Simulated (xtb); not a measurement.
H$_{4}$Si$_{2}$, charge -1, doublet, from a rough starting geometry (a state made from the parent by changing its charge; the spin is typed, not shown lowest); GFN2-xTB run with xtb 6.7.1.

Input for xtb:
```
$ xtb mol.xyz --gfn 2 --chrg -1 --uhf 1 --opt vtight --json

# file mol.xyz
6

Si    -1.08177825    -0.00503070    -0.04091491
Si     1.05883804     0.07388496     0.09207446
H     -1.90731076     1.07556954    -0.08086577
H     -1.88434630    -1.21116099     0.04566250
H      1.97346533    -1.13802158     0.10971796
H      1.86144278     1.24239286    -0.03997475
```

Problem. Predict the main parts of the log of this xtb run.

Solution. 
```
   ID    Z sym.   atoms
    1   14 Si     1, 2
    2    1 H      3-6

           -------------------------------------------------
          |                Calculation Setup                |
           -------------------------------------------------

           -------------------------------------------------
          |                 G F N 2 - x T B                 |
           -------------------------------------------------

          ...................................................
          :                      SETUP                      :
          :.................................................:
          :  # basis functions                  24          :
          :  # atomic orbitals                  22          :
          :  # shells                           10          :
          :  # electrons                        13          :
          :  max. iterations                   250          :
          :  Hamiltonian                  GFN2-xTB          :
          :  restarted?                      false          :
          :  GBSA solvation                  false          :
          :  PC potential                    false          :
          :  electronic temp.          300.0000000     K    :
          :  accuracy                    1.0000000          :
          :  -> integral cutoff          0.2500000E+02      :
          :  -> integral neglect         0.1000000E-07      :
          :  -> SCF convergence          0.1000000E-05 Eh   :
          :  -> wf. convergence          0.1000000E-03 e    :
          :  Broyden damping             0.4000000          :
          :  net charge                         -1          :
          :  unpaired electrons                  1          :
          ...................................................

 iter      E             dE          RMSdq      gap      omega  full diag
   1     -5.5709848 -0.557098E+01  0.811E+00    1.86       0.0  T
   2     -5.6062562 -0.352714E-01  0.371E+00    1.91       1.0  T
   3     -5.6081366 -0.188040E-02  0.131E+00    1.98       1.0  T
   4     -5.6086745 -0.537897E-03  0.467E-01    2.07       1.0  T
   5     -5.6086151  0.594360E-04  0.480E-01    2.06       1.0  T
   6     -5.6088286 -0.213490E-03  0.529E-01    2.08       1.0  T
   7     -5.6084097  0.418860E-03  0.567E-01    2.05       1.0  T
   8     -5.6085235 -0.113836E-03  0.554E-01    2.06       1.0  T
   9     -5.6100122 -0.148868E-02  0.779E-01    2.10       1.0  T
[...]
 241     -6.2259299 -0.100514E+00  0.568E+01    8.70       1.0  T
 242     -5.6821985  0.543731E+00  0.133E+02   23.19       1.0  T
 243     -5.2355756  0.446623E+00  0.360E+01    0.44       1.0  T
 244     -5.0497242  0.185851E+00  0.358E+02   28.08       1.0  T
 245     -5.5850201 -0.535296E+00  0.795E+01    4.20       1.0  T
 246     -6.2280931 -0.643073E+00  0.359E+01    2.01       1.0  T
 247     -4.5353189  0.169277E+01  0.821E+01    6.49       1.0  T
 248     -6.1933571 -0.165804E+01  0.126E+01    8.96       1.0  T
 249     -5.5792943  0.614063E+00  0.185E+02   19.17       1.0  T
 250     -6.4263975 -0.847103E+00  0.146E+01    3.95       1.0  T

   *** convergence criteria cannot be satisfied within 250 iterations ***

         #    Occupation            Energy/Eh            Energy/eV
      -------------------------------------------------------------
         1        2.0000           -2.9171928             -79.3809
         2        2.0000           -2.8850216             -78.5054
         3        2.0000           -2.7022740             -73.5326
         4        2.0000           -0.5318844             -14.4733
         5        2.0000           -0.4460517             -12.1377
         6        2.0000           -0.3623034              -9.8588
         7        1.0000           -0.2820815              -7.6758 (HOMO)
         8                         -0.1367912              -3.7223 (LUMO)
         9                         -0.0414133              -1.1269
        10                          0.0091710               0.2496
        11                          0.0814823               2.2172
        12                          0.1561985               4.2504
ERROR STOP

Error termination. Backtrace:
       ...                                ...                  ...
        22                          1.8252344              49.6672
      -------------------------------------------------------------
                  HL-Gap            0.1452903 Eh            3.9536 eV
             Fermi-level           -0.2658144 Eh           -7.2332 eV

########################################################################
[ERROR] Program stopped due to fatal error
-3- Single point calculation terminated
-2- xtb_calculator_singlepoint: Electronic structure method terminated
-1- scf: Self consistent charge iterator did not converge
########################################################################

abnormal termination of xtb
```

The run did not converge; its last values are not results.
